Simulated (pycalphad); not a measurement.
All values are pycalphad results on the COST 507 light-alloy database (1999) (1 atm), not direct measurements. No gas phase is included, though pure Mg would boil below 1650 K. The data set is of 1999 and partly superseded. Not assessed as a whole: an extrapolation from subsystems, which can miss ternary compounds. Kinetics are ignored, which matters at the lower temperatures.

Q: How does the equilibrium phase assembly of Al-4.98Fe-4.9Mg (at.%) change on cooling from 1650 K to 350 K?

A: 
| T (K) | phases above | phases below |
|---|---|---|
| 1205.8 | LIQUID | AL13FE4 + LIQUID |
| 901.8 | AL13FE4 + LIQUID | AL13FE4 + FCC_A1 + LIQUID |
| 843.1 | AL13FE4 + FCC_A1 + LIQUID | AL13FE4 + FCC_A1 |
| 541.4 | AL13FE4 + FCC_A1 | AL13FE4 + ALMG_BETA + FCC_A1 |
Changes were sought between steps of 50 K, so a narrower field can be missed.

Database names, with the compositions (at.%) that they take in these runs: AL13FE4: Al 76 Fe 24; ALMG_BETA: Al 61 Mg 39. FCC_A1 is fcc.
